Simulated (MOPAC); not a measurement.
MOPAC input (PM6):

```
PM6 PRECISE GNORM=0.05 LET XYZ CHARGE=1 GEO-OK AUX(PRECISION=9) THREADS=1
HCl2Ge

Cl   -0.54221995 1   -1.76617131 1    0.01326095 1
Ge    0.51640954 1    0.00111244 1   -0.00070279 1
Cl   -0.54985823 1    1.76381879 1   -0.01177471 1
H     2.04022379 1    0.00439500 1   -0.00277659 1
```

Output:

```
 *******************************************************************************
 **                                                                           **
 **                              MOPAC v23.2.5                                **
 **                                                                           **
 *******************************************************************************
 ** MOPAC's Digital Object Identifier: https://doi.org/10.5281/zenodo.6511958 **
 **                                                                           **
 ** Please cite the open-source release paper for use of this MOPAC version:  **
 ** J. E. Moussa and J. J. P. Stewart (2026)                                  **
 ** MOPAC: An open-source semiempirical molecular orbital program             **
 ** J. Open Source Softw., 11(119), 8025, https://doi.org/10.21105/joss.08025 **
 *******************************************************************************

                              PM6 CALCULATION RESULTS

 *******************************************************************************
 *  PM6        - The PM6 Hamiltonian to be used
 *  GEO-OK     - OVERRIDE INTERATOMIC DISTANCE AND OTHER SAFETY CHECKS
 *
 *
 *
 *                 CHARGE ON SYSTEM = +1
 *
 *
 *
 *  LET        - OVERRIDE SOME SAFETY CHECKS
 *  PRECISE    - TIGHTER CRITERIA TO BE USED
 *  XYZ        - CARTESIAN COORDINATE SYSTEM TO BE USED
 *  GNORM      - EXIT WHEN GRADIENT NORM DROPS BELOW 0.050
 *  AUX        - OUTPUT AUXILIARY INFORMATION
 *******************************************************************************
PM6 PRECISE GNORM=0.05 LET XYZ CHARGE=1 GEO-OK AUX(PRECISION=9) THREADS=1
 HCl2Ge

   ATOM   CHEMICAL          X               Y               Z
  NUMBER   SYMBOL      (ANGSTROMS)     (ANGSTROMS)     (ANGSTROMS)

     1      Cl         -0.54221995  *  -1.76617131  *   0.01326095  *
     2      Ge          0.51640954  *   0.00111244  *  -0.00070279  *
     3      Cl         -0.54985823  *   1.76381879  *  -0.01177471  *
     4       H          2.04022379  *   0.00439500  *  -0.00277659  *

          CARTESIAN COORDINATES

    NO.       ATOM           X           Y           Z

     1        Cl         -0.5422     -1.7662      0.0133
     2        Ge          0.5164      0.0011     -0.0007
     3        Cl         -0.5499      1.7638     -0.0118
     4         H          2.0402      0.0044     -0.0028

 General Reference for PM6:
 "Optimization of Parameters for Semiempirical Methods V: Modification of NDDO Approximations
 and Application to 70 Elements", J. J. P. Stewart, J. Mol. Mod., 13, 1173-1213 (2007)
 URL: https://link.springer.com/article/10.1007/s00894-007-0233-4

           Empirical Formula: H Cl2 Ge  =     4 atoms

      MOLECULAR POINT GROUP   :   C2v

      RHF CALCULATION, NO. OF DOUBLY OCCUPIED LEVELS = 9

          Geometry optimization using EF

          DIAGONAL MATRIX USED AS START HESSIAN

 CYCLE:     1  GRAD.:    27.883 HEAT:  145.7786
 CYCLE:     2  GRAD.:    58.543 HEAT:  146.6149
 CYCLE:     3  GRAD.:    34.776 HEAT:  145.5800
 CYCLE:     4  GRAD.:    36.929 HEAT:  146.4536
 CYCLE:     5  GRAD.:     2.987 HEAT:  144.9116
 CYCLE:     6  GRAD.:     1.451 HEAT:  144.8902
 CYCLE:     7  GRAD.:     1.280 HEAT:  144.8738
 CYCLE:     8  GRAD.:     0.403 HEAT:  144.8693
 CYCLE:     9  GRAD.:     0.114 HEAT:  144.8692
 CYCLE:    10  GRAD.:     0.003 HEAT:  144.8691

     GRADIENT =  0.00314 IS LESS THAN CUTOFF =  0.05000

 -------------------------------------------------------------------------------
 PM6 PRECISE GNORM=0.05 LET XYZ CHARGE=1 GEO-OK AUX(PRECISION=9) THREADS=1
 HCl2Ge

     GEOMETRY OPTIMISED USING EIGENVECTOR FOLLOWING (EF).
     SCF FIELD WAS ACHIEVED

                              PM6 CALCULATION
                                                       MOPAC v23.2.5 Linux

          FINAL HEAT OF FORMATION =        144.86914 KCAL/MOL =     606.13248 KJ/MOL

          COSMO AREA              =        112.75 SQUARE ANGSTROMS
          COSMO VOLUME            =        101.67 CUBIC ANGSTROMS

          GRADIENT NORM           =          0.00314          =       0.00157 PER ATOM
          IONIZATION POTENTIAL    =         16.699810 EV
          HOMO LUMO ENERGIES (EV) =        -16.700 -7.397
          NO. OF FILLED LEVELS    =          9
          MOLECULAR WEIGHT        =        144.5039         POINT GROUP:  C2v

          MOLECULAR DIMENSIONS (Angstroms)

            Atom       Atom       Distance
           Cl     3   Cl     1     3.40203
            H     4   Cl     1     2.60225
           Cl     1   Ge     2     0.00000

          SCF CALCULATIONS        =         11

   ATOM   CHEMICAL          X               Y               Z
  NUMBER   SYMBOL      (ANGSTROMS)     (ANGSTROMS)     (ANGSTROMS)

     1      Cl         -0.56772131  *  -1.70219878  *   0.01284137  *
     2      Ge          0.55296405  *   0.00119309  *  -0.00075255  *
     3      Cl         -0.57508069  *   1.69973425  *  -0.01128608  *
     4       H          2.03083913  *   0.00437482  *  -0.00276381  *

                             CARTESIAN COORDINATES

   1   Cl       -0.567721315    -1.702198776     0.012841369
   2   Ge        0.552964052     0.001193092    -0.000752553
   3   Cl       -0.575080688     1.699734253    -0.011286077
   4    H        2.030839133     0.004374817    -0.002763814

           Empirical Formula: H Cl2 Ge  =     4 atoms

      MOLECULAR POINT GROUP   :   C2v

                  EIGENVALUES
 -32.00490 -31.51166 -24.83898 -19.81667 -19.63189 -17.97723 -16.86176 -16.79968
 -16.69981  -7.39749  -6.43525  -6.18268  -3.51368  80.55310  80.69689  80.72973
  81.24778  81.43949  81.66308  81.90775  81.90903  82.42551  82.43950

              NET ATOMIC CHARGES AND DIPOLE CONTRIBUTIONS

  ATOM NO.   TYPE          CHARGE      No. of ELECS.   s-Pop       p-Pop       d-Pop
    1         Cl          -0.065222        7.0652     1.99763     5.06347     0.00412
    2         Ge           1.034183        2.9658     1.20920     1.75662
    3         Cl          -0.065218        7.0652     1.99763     5.06347     0.00412
    4          H           0.096258        0.9037     0.90374
 DIPOLE           X         Y         Z       TOTAL
 POINT-CHG.     3.988     0.009    -0.005     3.988
 HYBRID        -0.837    -0.002     0.001     0.837
 SUM            3.151     0.007    -0.004     3.151

          ATOMIC ORBITAL ELECTRON POPULATIONS

     Atom    s        px        py        pz      x^2-y^2     xz        z^2       yz        xy
    1 Cl   1.99763   1.75162   1.46622   1.84563   0.00089   0.00013   0.00079   0.00032   0.00200
    2 Ge   1.20920   0.79812   0.65070   0.30780
    3 Cl   1.99763   1.74887   1.46895   1.84564   0.00088   0.00013   0.00079   0.00032   0.00201
    4  H   0.90374

 **********************
 *                    *
 * JOB ENDED NORMALLY *
 *                    *
 **********************

 == MOPAC DONE ==
```

The dipole moment of an ion depends on the origin.
